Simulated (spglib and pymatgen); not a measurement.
Space group P6₃/mmc (No. 194); a = b = 4.8655 Å, c = 7.6201 Å, α = β = 90.00°, γ = 120.00°

```tsv
atom	site	symmetry	x	y	z
Nb	4f	3m.	0.3333	0.6667	0.0614
Co	6h	mm2	0.3435	0.1717	0.2500
Ge	2a	-3m.	0.0000	0.0000	0.0000
```

What layers does a cut along (001) meet, and what is the surface unit cell?

Surface mesh 4.865 Å × 4.865 Å, angle 120.0°, area 20.50 Å². The stacking repeats (up to a lateral shift) every 7.620 Å. Layers (atoms within 0.1 Å grouped), per mesh:

| layer | height (Å) | atoms | gap to next (Å) |
|---|---|---|---|
| 1 | 0.00 | Nb | 0.47 |
| 2 | 0.47 | Ge | 0.47 |
| 3 | 0.94 | Nb | 1.44 |
| 4 | 2.37 | Co3 | 1.44 |
| 5 | 3.81 | Nb | 0.47 |
| 6 | 4.28 | Ge | 0.47 |
| 7 | 4.75 | Nb | 1.44 |
| 8 | 6.18 | Co3 | 1.44 |

Coordinates from mp-1220720 of the Materials Project (computed, not measured). Analysis: spglib and pymatgen, 0.01 Å.
